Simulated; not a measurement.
Worked example: self-consistent single point of Bi (P-1, 2 atoms in the cell) in the unnamed code.

Computed with RPBE, default PAW files made with PBE (plane waves; the unnamed code).

```yaml
crystal:
  lattice:
    - [0.00000, 3.25295, 3.25295]
    - [3.25295, 0.00000, 3.25295]
    - [3.25295, 3.25295, 0.00000]
  atoms:
    - { symbol: Bi, position: [0.74678, 0.75712, 0.74980] }
    - { symbol: Bi, position: [0.50322, 0.49288, 0.50020] }
```

Reference input (self-consistent single point, DFT, PBE, plane waves, default PAW files): kpoints.mp_grid.grid = 7 7 7; hamiltonian.xc = pbe; hamiltonian.pseudopotentials = {kind: paw} (the program's default PAW files); scf.occupations.method = cold; scf.occupations.width = 0.2 eV. This run's input differs from it in these lines:

Input for the unnamed code:
```diff
@@ -12,3 +12,3 @@
 hamiltonian:
-  xc: pbe
+  xc: rpbe
   pseudopotentials:
```

Output (repeated stretches shortened):

```
SCF iter   1: F=—  HF=-24822.364244 eV  |F-HF|=—  |Δ(HF+E_count)|=         —  Δρ=1.72e-3  dr2=3.56e-3  ethr=1.77e-3  ⟨swp⟩=5.3  Hψ=15335  notcnv=0
all-band conjugate gradients solve this SCF's bands
preconditioner: auto → LDOS
SCF iter   2: F=—  HF=-24822.365164 eV  |F-HF|=—  |Δ(HF+E_count)|=   9.20e-4  S|Δr|=    0.00e0  Δρ=1.12e-3  dr2=7.34e-4  ethr=1.19e-5  ⟨swp⟩=2.1  Hψ=7255  notcnv=0
   [... lines left out ...]
SCF iter   5: F=—  HF=-24822.365154 eV  |F-HF|=—  |Δ(HF+E_count)|=   7.81e-6  S|Δr|=    0.00e0  Δρ=5.21e-5  dr2=3.75e-6  ethr=1.86e-7  ⟨swp⟩=2.1  Hψ=5894  notcnv=0
SCF iter   6: F=—  HF=-24822.365155 eV  |F-HF|=—  |Δ(HF+E_count)|=   1.34e-6  S|Δr|=    0.00e0  Δρ=9.42e-6  dr2=1.00e-7  ethr=1.25e-8  ⟨swp⟩=3.0  Hψ=5917  notcnv=0
SCF iter   7: F=-24822.365155 eV  HF=-24822.365155 eV  |F-HF|=3.22e-9  |Δ(HF+E_count)|=   1.46e-7  S|Δr|=    0.00e0  Δρ=1.94e-6  dr2=3.38e-9  ethr=3.33e-10  ⟨swp⟩=7.4  Hψ=17940  notcnv=0
SCF 1 converged in 7 iterations: F = -24822.365155 eV  dr2 = 3.38e-9
Stability not checked (fill_not_monotonic)
Free energy (F): -24822.365155 eV
Internal energy: -24822.354121 eV  (E = F + TS)
E sigma→0 (E₀):  -24822.361477 eV
Entropy (-TS):   -0.011034 eV (-5.517 meV/atom)
Fermi energy:    10.721648 eV
--- Forces (eV/Å), atoms counted from 1 ---
  atom   1  Bi    -0.40825666     0.22053189    -0.24461034
  atom   2  Bi     0.40825666    -0.22053189     0.24461034
--- Stress (GPa, compression-positive) ---
       22.495938      -1.442776       1.275298
       -1.442775      22.677190      -2.515288
        1.275298      -2.515288      22.659148
  P = ⅓ Tr σ = 22.6108 GPa (226.108 kbar)
  The stress holds the Pulay correction. Without it, at fixed plane waves, as pw.x and ABINIT print it: P = 22.5750 GPa
```

The run converged in 7 iterations. Against the reference run the pressure goes from 21.09 to 22.61 GPa and the largest force moves little (0.520 to 0.525 eV/Å).

The starting cell was generated: these elements placed on a structure prototype, without a prior relaxation; it need not be a known phase or ordering of this composition. Its atoms were displaced at random. Spin-orbit coupling is off. With a pressure of about 23 GPa the cell is away from its equilibrium volume at this level. The unnamed code's pressure includes its estimate of the finite-basis (Pulay) stress.
